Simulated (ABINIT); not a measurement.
ABINIT run on SrCaI4 (P1, 6 atoms in the cell): self-consistent single point

Method of the run: PBEsol, norm-conserving pseudopotentials (PseudoDojo nc-sr-04 PBEsol standard) (plane waves; ABINIT 10.0.3).

Input as run:

```
# SrCaI4, PseudoDojo nc-sr-04 PBEsol standard
pp_dirpath "./"
pseudos "Sr.upf, Ca.upf, I.upf"
acell 13.7586045846 8.8101110629 15.3244504951
rprim
         1.0000000000    0.0000000000    0.0000000000
         0.0000000000    1.0000000000    0.0000000000
        -0.0039408831    0.0000000000    0.9999922347
natom 6
ntypat 3
znucl 38 20 53
typat 1 2 3 3 3 3
xred
         0.0013220000    0.0030840000    0.9983090000
         0.0012430000    0.5000920000    0.4981980000
         0.2381530000    0.9986510000    0.3471840000
         0.7610000000    0.0030440000    0.6527510000
         0.2496040000    0.5004610000    0.8244860000
         0.7486790000    0.4946680000    0.1790710000
ecut 70 Ry
ixc -116133
occopt 1
nband 28
kptopt 1
ngkpt 2 3 2
nshiftk 1
shiftk 0 0 0
nstep 60
tolvrs 1.0e-11
prtwf 0
prtden 0
```

Output (repeated stretches shortened):

```
 Symmetries : space group P1 (#  1); Bravais aP (primitive triclinic)

 -outvars: echo values of preprocessed input variables --------
            acell      1.3758604585E+01  8.8101110629E+00  1.5324450495E+01 Bohr
             ecut      3.50000000E+01 Hartree
              ixc     -116133
         kptrlatt        2    0    0      0    3    0      0    0    2
          kptrlen      2.64303332E+01
            natom           6
            nband          28
            ngfft          75      48      90
             nkpt           8
            nstep          60
             nsym           1
           ntypat           3
            rprim      1.0000000000E+00  0.0000000000E+00  0.0000000000E+00
                       0.0000000000E+00  1.0000000000E+00  0.0000000000E+00
                      -3.9408831000E-03  0.0000000000E+00  9.9999223470E-01
          spgroup           1
           tolvrs      1.00000000E-11
            typat      1  2  3  3  3  3
             xred      1.3220000000E-03  3.0840000000E-03  9.9830900000E-01
                       1.2430000000E-03  5.0009200000E-01  4.9819800000E-01
                       2.3815300000E-01  9.9865100000E-01  3.4718400000E-01
                       7.6100000000E-01  3.0440000000E-03  6.5275100000E-01
                       2.4960400000E-01  5.0046100000E-01  8.2448600000E-01
                       7.4867900000E-01  4.9466800000E-01  1.7907100000E-01
            znucl       38.00000   20.00000   53.00000

== DATASET  1 ==================================================================

 Real(R)+Recip(G) space primitive vectors, cartesian coordinates (Bohr,Bohr^-1):
 R(1)= 13.7586046  0.0000000  0.0000000  G(1)=  0.0726818  0.0000000  0.0002864
 R(2)=  0.0000000  8.8101111  0.0000000  G(2)=  0.0000000  0.1135059  0.0000000
 R(3)= -0.0603919  0.0000000 15.3243315  G(3)=  0.0000000  0.0000000  0.0652557
 Unit cell volume ucvol=  1.8575363E+03 bohr^3
 Angles (23,13,12)=  9.00000000E+01  9.02257966E+01  9.00000000E+01 degrees

 getcut: wavevector=  0.0000  0.0000  0.0000  ngfft=  75  48  90
         ecut(hartree)=     35.000   => boxcut(ratio)=   2.01958

12 -116133 2 -1 1834                          pspcod,pspxc,lmax,lloc,mmax
     nproj     2     2     2     0

12 -116133 2 -1 1746                          pspcod,pspxc,lmax,lloc,mmax
     nproj     2     2     2     0

12 -116133 3 -1 1182                          pspcod,pspxc,lmax,lloc,mmax
     nproj     2     2     2     2

   4.61953078E+03                                ecore*ucvol(ha*bohr**3)

_setup2: Arith. and geom. avg. npw (full set) are   18373.750   18373.741

--- !BeginCycle
solver: {iscf: 7, nstep: 60, nline: 4, wfoptalg: 0, }
tolerances: {tolvrs: 1.00E-11, }
...

     iter   Etot(hartree)      deltaE(h)  residm     vres2
 ETOT  1  -124.96040664091    -1.250E+02 3.961E-02 1.024E+02
 ETOT  2  -125.01136734589    -5.096E-02 5.267E-03 5.433E+01
 ETOT  3  -125.01347317629    -2.106E-03 2.746E-03 1.074E+01
 ETOT  4  -125.01385823835    -3.851E-04 3.729E-03 6.021E-01
 ETOT  5  -125.01387841465    -2.018E-05 1.736E-03 1.697E-01
 ETOT  6  -125.01388339673    -4.982E-06 1.608E-03 1.447E-02
   [... 8 lines left out ...]
 ETOT 15  -125.01388416124    -3.055E-12 4.030E-04 4.644E-10
 ETOT 16  -125.01388416123     3.539E-12 2.840E-04 1.560E-10
 ETOT 17  -125.01388416123    -1.833E-12 3.840E-04 4.065E-11
 ETOT 18  -125.01388416123     7.674E-13 2.678E-04 1.124E-11
 ETOT 19  -125.01388416123     2.984E-13 3.773E-04 1.348E-12

 At SCF step   19       vres2   =  1.35E-12 < tolvrs=  1.00E-11 =>converged.

 Cartesian components of stress tensor (hartree/bohr^3)
  sigma(1 1)=  2.73340631E-05  sigma(3 2)= -3.27211463E-08
  sigma(2 2)=  2.93438210E-05  sigma(3 1)=  3.11244696E-06
  sigma(3 3)=  3.62483963E-05  sigma(2 1)=  4.26668445E-07

 ----iterations are completed or convergence reached----

 reduced coordinates (array xred) for    6 atoms
       0.001322000000      0.003084000000      0.998309000000
       0.001243000000      0.500092000000      0.498198000000
       0.238153000000      0.998651000000      0.347184000000
       0.761000000000      0.003044000000      0.652751000000
       0.249604000000      0.500461000000      0.824486000000
       0.748679000000      0.494668000000      0.179071000000
 cartesian forces (eV/Angstrom) at end:
    1     -0.07978891693022    -0.06047653334858     0.05673703886139
    2     -0.04878726146190     0.00397734829566     0.04446451287565
    3     -0.08760717240989     0.00878533981513    -0.03800508355775
    4      0.14395082822848    -0.02150370671334     0.01616784005233
    5     -0.16326257287078     0.01437877804699    -0.06199757389167
    6      0.23549509544431     0.05483877390415    -0.01736673433995
 frms,max,avg= 8.7473827E-02 2.3549510E-01  -4.966E-06 -2.463E-07  6.701E-06 e/A
 length scales= 13.758604584600  8.810111062900 15.324450495100 bohr
              =  7.280739968172  4.662109979633  8.109349936173 angstroms
 Fermi (or HOMO) energy (hartree) =   0.01975   Average Vxc (hartree)=  -0.27948
 Eigenvalues (hartree) for nkpt=   8  k points:
 kpt#   1, nband= 28, wtk=  0.08333, kpt=  0.0000  0.0000  0.0000 (reduced coord)
  -1.43975   -1.22880   -0.74478   -0.74430   -0.74355   -0.56971   -0.56913   -0.56774
  -0.39296   -0.38098   -0.37890   -0.37795   -0.06316   -0.05844   -0.03686   -0.01973
  -0.01515   -0.01453   -0.01376   -0.01162   -0.00885    0.01190    0.01215    0.01975
   0.15391    0.16618    0.18740    0.18872
 prteigrs : prtvol=0 or 1, do not print more k-points.

--- !EnergyTerms
comment             : Components of total free energy in Hartree
kinetic             :  3.49748358412298E+01
hartree             :  3.05760408707892E+01
xc                  : -3.14154752552428E+01
Ewald energy        : -7.45850893470208E+01
psp_core            :  2.48691278333099E+00
local_psp           : -1.03304096541627E+02
non_local_psp       :  1.62529874873082E+01
total_energy        : -1.25013884161233E+02
total_energy_eV     : -3.40180078974088E+03
band_energy         : -1.67828256953202E+01
...

-Cartesian components of stress tensor (GPa)         [Pressure= -9.1133E-01 GPa]
- sigma(1 1)=  8.04195765E-01  sigma(3 2)= -9.62689199E-04
- sigma(2 2)=  8.63324875E-01  sigma(3 1)=  9.15713356E-02
- sigma(3 3)=  1.06646446E+00  sigma(2 1)=  1.25530169E-02

 Calculation completed.
```

The run converged in 19 iterations.

The starting cell comes from a database of computed structures (which also holds hypothetical and non-ambient phases and stackings), without a prior relaxation at this level. Its atoms were displaced at random from the sites of space group no. 10.

Cost on one core of a shared machine: roughly 3 min.
